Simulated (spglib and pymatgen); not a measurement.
# NdHg in Pm-3m

Space group Pm-3m (No. 221); a = b = c = 3.817 Å, α = β = γ = 90.00°

```json
[
 {"atom": "Nd", "site": "1b", "symmetry": "m-3m", "x": "0.5000", "y": "0.5000", "z": "0.5000"},
 {"atom": "Hg", "site": "1a", "symmetry": "m-3m", "x": "0.0000", "y": "0.0000", "z": "0.0000"}
]
```

In a 2×2×2 supercell of the conventional cell, repeated periodically, the Hg atom at (0.0000, 0.0000, 0.0000) of the first cell is removed; no atom relaxes.

What space group results, and how do the sites split?

Cubic, point group m-3m (order 48, from 48), Pearson symbol cP15. Geometry alone; nothing is said of energy. Sites in one of the equivalent settings:

Space group Pm-3m (No. 221); a = 7.633 Å, b = 7.633 Å, c = 7.633 Å, α = 90.00°, β = 90.00°, γ = 90.00°

```tsv
atom	site	symmetry	x	y	z
Nd	8g	.3m	0.2500	0.2500	0.2500
Hg	3d	4/mm.m	0.0000	0.0000	0.5000
Hg	3c	4/mm.m	0.0000	0.5000	0.5000
Hg	1b	m-3m	0.5000	0.5000	0.5000
```

Structure: Materials Project mp-11467, relaxed with DFT. Analysis: spglib and pymatgen, 0.01 Å.
